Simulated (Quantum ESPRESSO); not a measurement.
## Magnetic state of ZnFe from several starts

Wanted: the moments of ZnFe and the energy of each order that was tried.

Method: PBE; plane waves with GBRV 1.5 PBE potentials, no spin-orbit coupling, in Quantum ESPRESSO 7.5.

### Step 1. Set-up

Symmetry: P4/mmm, No. 123, tetragonal system. Conventional cell: a = 2.542 Å, b = 2.542 Å, c = 3.870 Å, α = 90.00°, β = 90.00°, γ = 90.00°. Zn has 4 Zn at 2.54 Å and 8 Fe at 2.64 Å nearest. Fe has 4 Fe at 2.54 Å and 8 Zn at 2.64 Å nearest. Farther neighbours are not listed.

The cell comes from Materials Project 2023-11-01, a database of computed structures, and need not be the stable phase.

### Step 2. Run 1, typed as ferro +

The signs are those of the starting moments on the seeded atoms, the atoms that are given a moment.

ASE passes magmoms on as starting_magnetization. pw.x reads values of 1 or more as Bohr magnetons; where all are smaller, it reads them as fractions of the valence charge.

pw.py

```python
from ase import Atoms
from ase.calculators.espresso import Espresso, EspressoProfile

atoms = Atoms(['Zn', 'Fe'],
    cell=[[2.54160215, 0.0, 0.0],
         [0.0, 2.54160215, 0.0],
         [0.0, 0.0, 3.87015134]],
    scaled_positions=[[0.5, 0.5, 0.5],
         [0.0, 0.0, 0.0]],
    pbc=True,
    magmoms=[0.0, 2.8])
input_data = {
    'control': {'calculation': 'scf', 'prefix': 'pwscf', 'outdir': './tmp', 'disk_io': 'nowf'},
    'system': {'ecutwfc': 40.0, 'ecutrho': 280.0, 'nbnd': 27, 'occupations': 'smearing', 'smearing': 'fd', 'degauss': 0.00734986, 'nspin': 2},
    'electrons': {'conv_thr': 4e-09, 'electron_maxstep': 150, 'mixing_beta': 0.3},
}
atoms.calc = Espresso(
    profile=EspressoProfile(command='mpirun -n 2 pw.x -nk 2', pseudo_dir='pseudo'),
    pseudopotentials={'Zn': 'zn_pbe_v1.uspp.F.UPF', 'Fe': 'fe_pbe_v1.5.uspp.F.UPF'},
    input_data=input_data,
    kpts=(10, 10, 10),
    koffset=(0, 0, 0))
energy = atoms.get_potential_energy(force_consistent=True)
print(f'free energy: {energy:.6f} eV')
print('site moments (muB):', atoms.get_magnetic_moments().round(3))
```

Command:

```sh
$ OMP_NUM_THREADS=1 python3 pw.py > pw.log
```

The log of the run:

```text
free energy: -9685.899914 eV
site moments (muB): [-0.049  2.449]

--- espresso.pwo ---
Program PWSCF v.7.5 starts

Warning: card &CELL ignored
Warning: card &FCP ignored
Warning: card &RISM ignored

     Message from routine setup:
     using ibrav=0 with symmetry is DISCOURAGED, use correct ibrav instead

     K-points division:     npool     =       2
     Subspace diagonalization in iterative solution of the eigenvalue problem:

     G-vector sticks info
     --------------------
     sticks:   dense  smooth     PW     G-vecs:    dense   smooth      PW
     Sum         509     293     97                13323     5817    1121

     Using Slab Decomposition

     bravais-lattice index     =            0
     lattice parameter (alat)  =       4.8029  a.u.
     unit-cell volume          =     168.7096 (a.u.)^3
     number of atoms/cell      =            2
     number of atomic types    =            2
     number of electrons       =        36.00
     number of Kohn-Sham states=           27
     kinetic-energy cutoff     =      40.0000  Ry
     charge density cutoff     =     280.0000  Ry
     scf convergence threshold =      4.0E-09
     mixing beta               =       0.3000
     number of iterations used =            8  plain     mixing
     Exchange-correlation=  SLA  PW   PBX  PBC
                           (   1   4   3   4   0   0   0)

     celldm(1)=   4.802932  celldm(2)=   0.000000  celldm(3)=   0.000000
     celldm(4)=   0.000000  celldm(5)=   0.000000  celldm(6)=   0.000000

     crystal axes: (cart. coord. in units of alat)
               a(1) = (   1.000000   0.000000   0.000000 )
               a(2) = (   0.000000   1.000000   0.000000 )
               a(3) = (   0.000000   0.000000   1.522721 )

     reciprocal axes: (cart. coord. in units 2 pi/alat)
               b(1) = (  1.000000  0.000000  0.000000 )
               b(2) = (  0.000000  1.000000  0.000000 )
               b(3) = (  0.000000  0.000000  0.656719 )

     PseudoPot. # 1 for Zn read from file:
     zn_pbe_v1.uspp.F.UPF
     Pseudo is Ultrasoft, Zval = 20.0
     Generated by new atomic code, or converted to UPF format
     Using radial grid of  943 points,  6 beta functions with:
                l(1) =   0
                l(2) =   0
                l(3) =   1
                l(4) =   1
                l(5) =   2
                l(6) =   2
     Q(r) pseudized with  8 coefficients,  rinner =    1.100   1.100   1.100
                                                       1.100   1.100

     PseudoPot. # 2 for Fe read from file:
     fe_pbe_v1.5.uspp.F.UPF
     Pseudo is Ultrasoft + core correction, Zval = 16.0
     Generated by new atomic code, or converted to UPF format
     Using radial grid of  861 points,  6 beta functions with:
                l(1) =   0
                l(2) =   0
                l(3) =   1
                l(4) =   1
                l(5) =   2
                l(6) =   2
     Q(r) pseudized with  8 coefficients,  rinner =    1.000   1.000   1.000
                                                       1.000   1.000

     atomic species   valence    mass     pseudopotential
     Zn               20.00    65.38000     Zn( 1.00)
     Fe               16.00    55.84500     Fe( 1.00)

     Starting magnetic structure
     atomic species   magnetization
     Zn              0.000
     Fe              0.175

     16 Sym. Ops., with inversion, found

   Cartesian axes

     site n.     atom                  positions (alat units)
         1        Zn     tau(   1) = (   0.5000000   0.5000000   0.7613606  )
         2        Fe     tau(   2) = (   0.0000000   0.0000000   0.0000000  )

     number of k points=   126  Fermi-Dirac smearing, width (Ry)=  0.0073

     Number of k-points >= 100: set verbosity='high' to print them.

     Dense  grid:    13323 G-vectors     FFT dimensions: (  25,  25,  40)

     Smooth grid:     5817 G-vectors     FFT dimensions: (  20,  20,  30)

     Check: negative core charge=   -0.000040
     Generating pointlists ...
     new r_m :   0.4125 (alat units)  1.9812 (a.u.) for type    1
     new r_m :   0.4125 (alat units)  1.9812 (a.u.) for type    2

     Initial potential from superposition of free atoms

     starting charge      34.9999, renormalised to      36.0000
     Starting wfcs are   26 randomized atomic wfcs +    1 random wfcs

     Self-consistent Calculation

     iteration #  1     ecut=    40.00 Ry     beta= 0.30
     Davidson diagonalization with overlap
     ethr =  1.00E-02,  avg # of iterations =  4.5

     total energy              =    -695.01728056 Ry
     estimated scf accuracy    <      40.55397134 Ry

     total magnetization       =     0.30 Bohr mag/cell
     absolute magnetization    =     0.36 Bohr mag/cell

     iteration #  2     ecut=    40.00 Ry     beta= 0.30
     Davidson diagonalization with overlap
     ethr =  1.00E-02,  avg # of iterations =  2.8

     total energy              =    -709.65650197 Ry
     estimated scf accuracy    <      43.93208775 Ry

     total magnetization       =     0.18 Bohr mag/cell
     absolute magnetization    =     0.19 Bohr mag/cell

     iteration #  3     ecut=    40.00 Ry     beta= 0.30
     Davidson diagonalization with overlap
     ethr =  1.00E-02,  avg # of iterations =  2.7

     total energy              =    -712.12077812 Ry
     estimated scf accuracy    <       3.55510934 Ry

     total magnetization       =     2.14 Bohr mag/cell
     absolute magnetization    =     2.23 Bohr mag/cell

     [... further iterations left out ...]

     iteration # 12     ecut=    40.00 Ry     beta= 0.30
     Davidson diagonalization with overlap
     ethr =  7.61E-07,  avg # of iterations =  2.0

     total energy              =    -711.90057438 Ry
     estimated scf accuracy    <       0.00000602 Ry

     total magnetization       =     2.36 Bohr mag/cell
     absolute magnetization    =     2.65 Bohr mag/cell

     iteration # 13     ecut=    40.00 Ry     beta= 0.30
     Davidson diagonalization with overlap
     ethr =  1.67E-08,  avg # of iterations =  1.3

     total energy              =    -711.90057523 Ry
     estimated scf accuracy    <       0.00000021 Ry

     total magnetization       =     2.36 Bohr mag/cell
     absolute magnetization    =     2.65 Bohr mag/cell

     iteration # 14     ecut=    40.00 Ry     beta= 0.30
     Davidson diagonalization with overlap
     ethr =  5.89E-10,  avg # of iterations =  1.9

     total energy              =    -711.90057528 Ry
     estimated scf accuracy    <       0.00000002 Ry

     total magnetization       =     2.36 Bohr mag/cell
     absolute magnetization    =     2.65 Bohr mag/cell

     iteration # 15     ecut=    40.00 Ry     beta= 0.30
     Davidson diagonalization with overlap
     ethr =  5.79E-11,  avg # of iterations =  1.6

     Magnetic moment per site  (integrated on atomic sphere of radius R)
     atom   1 (R=0.413)  charge= 18.6290  magn= -0.0492
     atom   2 (R=0.413)  charge= 14.5012  magn=  2.4489

     End of self-consistent calculation

     Number of k-points >= 100: set verbosity='high' to print the bands.

     the Fermi energy is    16.6581 ev

!    total energy              =    -711.90057530 Ry
     estimated scf accuracy    <          4.1E-10 Ry
     smearing contrib. (-TS)   =      -0.00216045 Ry
     internal energy E=F+TS    =    -711.89841485 Ry

     The total energy is F=E-TS. E is the sum of the following terms:
     one-electron contribution =    -459.47677661 Ry
     hartree contribution      =     248.16049902 Ry
     xc contribution           =     -71.47014686 Ry
     ewald contribution        =    -429.11199041 Ry

     total magnetization       =     2.36 Bohr mag/cell
     absolute magnetization    =     2.65 Bohr mag/cell

     convergence has been achieved in  15 iterations

=------------------------------------------------------------------------------=
   JOB DONE.
=------------------------------------------------------------------------------=
```

Wall time 38 s (2 MPI ranks of Arm Neoverse V1, shared host); peak memory 0.3 GiB; 76 s of CPU time.

Spin moment in the atom's sphere by atom:

```
atom  spin moment in the atom's sphere (μB)
 Zn1                                  -0.05
 Fe2                                   2.45
```

Read from the output:

```
smearing term TS       : 0.02939 eV
magnetization          : 2.36 μB
absolute magnetization : 2.649 μB
final state            : ferromagnetic
```

### Step 3. Start 2: antiferro q=(0,1/2,1/2) +−

The cell is doubled to 4 atoms to hold this order. The wavevector q is in fractions of the reciprocal vectors of the crystal's primitive cell, as the cells of these inputs are built from it; moments change sign between cells as cos(2π q·R).

pw.py

```python
from ase import Atoms
from ase.calculators.espresso import Espresso, EspressoProfile

atoms = Atoms(['Zn', 'Zn', 'Fe', 'Fe'],
    cell=[[2.54160215, 0.0, 0.0],
         [0.0, 5.0832043, 0.0],
         [0.0, 2.54160215, 3.87015134]],
    scaled_positions=[[0.5, 0.0, 0.5],
         [0.5, 0.5, 0.5],
         [0.0, 0.0, 0.0],
         [0.0, 0.5, 0.0]],
    pbc=True,
    magmoms=[0.0, 0.0, 2.8, -2.8])
input_data = {
    'control': {'calculation': 'scf', 'prefix': 'pwscf', 'outdir': './tmp', 'disk_io': 'nowf'},
    'system': {'ecutwfc': 40.0, 'ecutrho': 280.0, 'nbnd': 46, 'occupations': 'smearing', 'smearing': 'fd', 'degauss': 0.00734986, 'nspin': 2},
    'electrons': {'conv_thr': 8e-09, 'electron_maxstep': 150, 'mixing_beta': 0.3},
}
atoms.calc = Espresso(
    profile=EspressoProfile(command='mpirun -n 2 pw.x -nk 2', pseudo_dir='pseudo'),
    pseudopotentials={'Zn': 'zn_pbe_v1.uspp.F.UPF', 'Fe': 'fe_pbe_v1.5.uspp.F.UPF'},
    input_data=input_data,
    kpts=(10, 5, 10),
    koffset=(0, 0, 0))
energy = atoms.get_potential_energy(force_consistent=True)
print(f'free energy: {energy:.6f} eV')
print('site moments (muB):', atoms.get_magnetic_moments().round(3))
```

Command:

```sh
$ OMP_NUM_THREADS=1 python3 pw.py > pw.log
```

The log of the run:

```text
[banner, memory and clock lines left out]
free energy: -19371.229055 eV
site moments (muB): [ 0.    -0.     2.192 -2.192]

--- espresso.pwo ---
Program PWSCF v.7.5 starts

Warning: card &CELL ignored
Warning: card &FCP ignored
Warning: card &RISM ignored

     Message from routine setup:
     using ibrav=0 with symmetry is DISCOURAGED, use correct ibrav instead

     bravais-lattice index     =            0
     lattice parameter (alat)  =       4.8029  a.u.
     unit-cell volume          =     337.4191 (a.u.)^3
     number of atoms/cell      =            4
     number of atomic types    =            3
     number of electrons       =        72.00
     number of Kohn-Sham states=           46
     kinetic-energy cutoff     =      40.0000  Ry
     charge density cutoff     =     280.0000  Ry
     scf convergence threshold =      8.0E-09
     mixing beta               =       0.3000
     number of iterations used =            8  plain     mixing
     Exchange-correlation=  SLA  PW   PBX  PBC
                           (   1   4   3   4   0   0   0)

     celldm(1)=   4.802932  celldm(2)=   0.000000  celldm(3)=   0.000000
     celldm(4)=   0.000000  celldm(5)=   0.000000  celldm(6)=   0.000000

     crystal axes: (cart. coord. in units of alat)
               a(1) = (   1.000000   0.000000   0.000000 )
               a(2) = (   0.000000   2.000000   0.000000 )
               a(3) = (   0.000000   1.000000   1.522721 )

     reciprocal axes: (cart. coord. in units 2 pi/alat)
               b(1) = (  1.000000  0.000000  0.000000 )
               b(2) = (  0.000000  0.500000 -0.328360 )
               b(3) = (  0.000000  0.000000  0.656719 )

     PseudoPot. # 1 for Zn read from file:
     zn_pbe_v1.uspp.F.UPF
     Pseudo is Ultrasoft, Zval = 20.0

     PseudoPot. # 2 for Fe read from file:
     fe_pbe_v1.5.uspp.F.UPF
     Pseudo is Ultrasoft + core correction, Zval = 16.0

     PseudoPot. # 3 for Fe read from file:
     fe_pbe_v1.5.uspp.F.UPF
     Pseudo is Ultrasoft + core correction, Zval = 16.0

     atomic species   valence    mass     pseudopotential
     Zn               20.00    65.38000     Zn( 1.00)
     Fe               16.00    55.84500     Fe( 1.00)
     Fe1              16.00    55.84500     Fe( 1.00)

     Starting magnetic structure
     atomic species   magnetization
     Zn              0.000
     Fe              0.175
     Fe1            -0.175

      8 Sym. Ops., with inversion, found

   Cartesian axes

     site n.     atom                  positions (alat units)
         1        Zn     tau(   1) = (   0.5000000   0.5000000   0.7613606  )
         2        Zn     tau(   2) = (   0.5000000   1.5000000   0.7613606  )
         3        Fe     tau(   3) = (   0.0000000   0.0000000   0.0000000  )
         4        Fe1    tau(   4) = (   0.0000000   1.0000000   0.0000000  )

     number of k points=   108  Fermi-Dirac smearing, width (Ry)=  0.0073

     Number of k-points >= 100: set verbosity='high' to print them.

     Dense  grid:    26695 G-vectors     FFT dimensions: (  25,  54,  48)

     Smooth grid:    11549 G-vectors     FFT dimensions: (  20,  40,  36)

     Check: negative core charge=   -0.000040
     Generating pointlists ...
     new r_m :   0.4125 (alat units)  1.9812 (a.u.) for type    1
     new r_m :   0.4125 (alat units)  1.9812 (a.u.) for type    2
     new r_m :   0.4125 (alat units)  1.9812 (a.u.) for type    3

     Initial potential from superposition of free atoms

     starting charge      69.9997, renormalised to      72.0000
     Starting wfcs are   52 randomized atomic wfcs

     Self-consistent Calculation

     iteration #  1     ecut=    40.00 Ry     beta= 0.30
     Davidson diagonalization with overlap
     ethr =  1.00E-02,  avg # of iterations =  3.0

     total energy              =   -1390.42056376 Ry
     estimated scf accuracy    <      80.29605708 Ry

     total magnetization       =     0.00 Bohr mag/cell
     absolute magnetization    =     0.69 Bohr mag/cell

     iteration #  2     ecut=    40.00 Ry     beta= 0.30
     Davidson diagonalization with overlap
     ethr =  1.00E-02,  avg # of iterations =  4.8

     total energy              =   -1419.35976862 Ry
     estimated scf accuracy    <      87.36467284 Ry

     total magnetization       =    -0.00 Bohr mag/cell
     absolute magnetization    =     0.37 Bohr mag/cell

     [... further iterations left out ...]

     iteration # 18     ecut=    40.00 Ry     beta= 0.30
     Davidson diagonalization with overlap
     ethr =  2.37E-11,  avg # of iterations =  2.0

     total energy              =   -1423.75919948 Ry
     estimated scf accuracy    <          8.1E-09 Ry

     total magnetization       =     0.00 Bohr mag/cell
     absolute magnetization    =     4.63 Bohr mag/cell

     iteration # 19     ecut=    40.00 Ry     beta= 0.30
     Davidson diagonalization with overlap
     ethr =  1.12E-11,  avg # of iterations =  2.0

     Magnetic moment per site  (integrated on atomic sphere of radius R)
     atom   1 (R=0.412)  charge= 18.6274  magn=  0.0000
     atom   2 (R=0.412)  charge= 18.6274  magn= -0.0000
     atom   3 (R=0.412)  charge= 14.5077  magn=  2.1921
     atom   4 (R=0.412)  charge= 14.5077  magn= -2.1915

     End of self-consistent calculation

     Number of k-points >= 100: set verbosity='high' to print the bands.

     the Fermi energy is    16.5072 ev

!    total energy              =   -1423.75919948 Ry
     estimated scf accuracy    <          3.0E-09 Ry
     smearing contrib. (-TS)   =      -0.01302524 Ry
     internal energy E=F+TS    =   -1423.74617424 Ry

     The total energy is F=E-TS. E is the sum of the following terms:
     one-electron contribution =    -918.98805593 Ry
     hartree contribution      =     496.35444624 Ry
     xc contribution           =    -142.88858374 Ry
     ewald contribution        =    -858.22398081 Ry

     total magnetization       =     0.00 Bohr mag/cell
     absolute magnetization    =     4.63 Bohr mag/cell

     convergence has been achieved in  19 iterations
```

It took 3.4 min on 2 MPI ranks; peak memory 0.51 GiB; 6.8 min of CPU time.

Spin moment in the atom's sphere by atom:

```
atom  spin moment in the atom's sphere (μB)
 Zn1                                   0.00
 Zn2                                   0.00
 Fe3                                   2.19
 Fe4                                  -2.19
```

Numbers from this step:

```
smearing term TS       : 0.1772 eV
magnetization          : 0 μB
absolute magnetization : 4.635 μB
final state            : antiferromagnetic
```

### Step 4. Run 3 (antiferro q=(1/2,1/2,1/2) +−)

This order needs a doubled cell of 4 atoms.

pw.py: that of step 3 with these lines changed.

```diff
@@ -4,9 +4,9 @@
 atoms = Atoms(['Zn', 'Zn', 'Fe', 'Fe'],
-    cell=[[2.54160215, 0.0, 0.0],
-         [0.0, 5.0832043, 0.0],
-         [0.0, 2.54160215, 3.87015134]],
-    scaled_positions=[[0.5, 0.0, 0.5],
-         [0.5, 0.5, 0.5],
+    cell=[[5.0832043, 0.0, 0.0],
+         [2.54160215, 2.54160215, 0.0],
+         [2.54160215, 0.0, 3.87015134]],
+    scaled_positions=[[0.75, 0.5, 0.5],
+         [0.25, 0.5, 0.5],
          [0.0, 0.0, 0.0],
-         [0.0, 0.5, 0.0]],
+         [0.5, 0.0, 0.0]],
     pbc=True,
@@ -22,3 +22,3 @@
     input_data=input_data,
-    kpts=(10, 5, 10),
+    kpts=(5, 10, 10),
     koffset=(0, 0, 0))
```

Command:

```sh
$ OMP_NUM_THREADS=1 python3 pw.py > pw.log
```

The log of the run:

```text
     [... lines left out ...]
free energy: -19370.835501 eV
site moments (muB): [-0.    -0.     1.822 -1.823]
--- espresso.pwo ---
Program PWSCF v.7.5 starts
     [... lines left out ...]
     number of atoms/cell      =            4
     [... lines left out ...]
     number of electrons       =        72.00
     number of Kohn-Sham states=           46
     kinetic-energy cutoff     =      40.0000  Ry
     charge density cutoff     =     280.0000  Ry
     scf convergence threshold =      8.0E-09
     [... lines left out ...]
     16 Sym. Ops., with inversion, found
     [... lines left out ...]
     number of k points=    63  Fermi-Dirac smearing, width (Ry)=  0.0073
     [... lines left out ...]
     iteration # 24     ecut=    40.00 Ry     beta= 0.30
     [... lines left out ...]
     Magnetic moment per site  (integrated on atomic sphere of radius R)
     atom   1 (R=0.206)  charge= 18.6214  magn= -0.0000
     atom   2 (R=0.206)  charge= 18.6214  magn= -0.0000
     atom   3 (R=0.206)  charge= 14.5167  magn=  1.8222
     atom   4 (R=0.206)  charge= 14.5166  magn= -1.8226
     [... lines left out ...]
     the Fermi energy is    16.5739 ev
!    total energy              =   -1423.73027380 Ry
     estimated scf accuracy    <          6.4E-09 Ry
     smearing contrib. (-TS)   =      -0.01851675 Ry
     [... lines left out ...]
     total magnetization       =    -0.00 Bohr mag/cell
     absolute magnetization    =     3.87 Bohr mag/cell
     convergence has been achieved in  24 iterations
```

Run time: 3.6 min. Hardware: 2 MPI ranks; peak memory 0.43 GiB; 7.1 min of CPU time.

Spin moment in the atom's sphere by atom:

```
atom  spin moment in the atom's sphere (μB)
 Zn1                                   0.00
 Zn2                                   0.00
 Fe3                                   1.82
 Fe4                                  -1.82
```

Read from the output:

| Property | Result |
| --- | --- |
| smearing term TS | 0.2519 eV |
| magnetization | 0 μB |
| absolute magnetization | 3.866 μB |
| final state | antiferromagnetic |

(Continued in part 2 of 2.)

[Logs and program files are shortened in this print: banners, set-up blocks, solver, clock and traceback lines can be left out without a mark of their own.]

[Logs are printed without paths, hosts, clocks, repeated set-up lines and the standing remarks that a program may print on its own settings, such as how far it seeks lower states.]

[Hosts, paths, dates, database ids (printed as entryN), source tags and the programs' standing remarks are cut or masked in the printed files.]

[Where a cell is said to come from a database of computed structures, the database is the Materials Project.]
